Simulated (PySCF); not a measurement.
Gas-phase reaction: 3 HCOOH + 5 SiH3 = 2 CH3Si(OH)3 + c-Si3H6 + CH3

Energies from PySCF, thermal terms from the rigid-rotor harmonic-oscillator model, ideal gas at 1 bar. † marks an energy on the PBE0/def2-TZVP geometry and frequencies; other levels use their own. MP2 freezes the core. Open shells (unrestricted): SiH3 (multiplicity 2), CH3 (multiplicity 2); the rest are closed-shell singlets. B3LYP is the form with VWN-RPA correlation. No R ln 2 is added for the mirror-image form of CH3Si(OH)3. CH3Si(OH)3, c-Si3H6: computed as isolated molecules; such fragments, hydroxides, amides, oligomers or adducts are transient or little studied in the gas. MP2 isn't extrapolated to the basis-set limit; its ΔH°(298 K) is -1289.0 kJ in def2-SVP and -1543.3 kJ in def2-TZVPP. The harmonic model lacks anharmonicity and excited electronic states, which grow with temperature; levels with a mode under 35 cm⁻¹ are left out. Internal rotation in HCOOH, CH3Si(OH)3 is treated as a harmonic vibration of one conformer, which makes the entropy rough.

ΔH° and ΔS° at 298 K: B3LYP/def2-TZVP† -1379 kJ, -623 J/K; MP2/def2-TZVPP† -1543 kJ, -623 J/K; PBE/def2-SVP -1224 kJ, -604 J/K.

Q: With the heat capacities included, give log10 K (1 bar) at 500, 600, 1000, 1600, 2500 K from B3LYP/def2-TZVP†, MP2/def2-TZVPP†, PBE/def2-SVP.

A: 
```
T (K)  B3LYP/def2-TZVP†  MP2/def2-TZVPP†  PBE/def2-SVP
-----  ----------------  ---------------  ------------
500               111.9            129.1          96.7
600                88.2            102.5          75.7
1000               41.3             49.9          34.2
1600               15.4             20.8          11.3
2500                0.3              3.7          -1.9
```
